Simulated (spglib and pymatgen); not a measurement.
Simulated powder pattern, Cu Kα1, λ = 1.54056 Å (kinematic, ideal powder, no thermal factors, no anomalous dispersion; the 14 strongest lines at most, above 1 %, up to 2θ = 90°):

```
2θ (°)  I/Imax (%)
------  ----------
17.88           43
23.02           32
25.22          100
27.08           37
29.61           19
34.27           40
34.67           25
35.70           39
36.22           48
37.21           26
40.21           45
40.56           33
49.95           20
50.32           28
```

**Question.** Which structure gives this pattern?
A. Ce3BeCrS7, P6₃ (No. 173), a = b = 9.9344 Å, c = 5.8358 Å, α = β = 90.00°, γ = 120.00°
B. Ce3AlCrS7, P6₃ (No. 173), a = b = 10.0508 Å, c = 6.0287 Å, α = β = 90.00°, γ = 120.00°
C. La3AlCrS7, P6₃ (No. 173), a = b = 10.2141 Å, c = 6.0504 Å, α = β = 90.00°, γ = 120.00°
D. Ce3AlZnS7, P6₃ (No. 173), a = b = 10.0926 Å, c = 6.2270 Å, α = β = 90.00°, γ = 120.00°

**Answer.** B, Ce3AlCrS7, P6₃ (No. 173), a = b = 10.0508 Å, c = 6.0287 Å, α = β = 90.00°, γ = 120.00°

Other candidates: La3AlCrS7, DFT-relaxed, Materials Project mp-861904; Ce3AlZnS7, DFT-relaxed, Materials Project mp-1192897; Ce3BeCrS7, DFT-relaxed, Materials Project mp-1192206.

The structure is the DFT-relaxed one (GGA, GGA+U or r2SCAN) of Materials Project entry mp-866516. By spglib and pymatgen, symprec 0.01 Å.
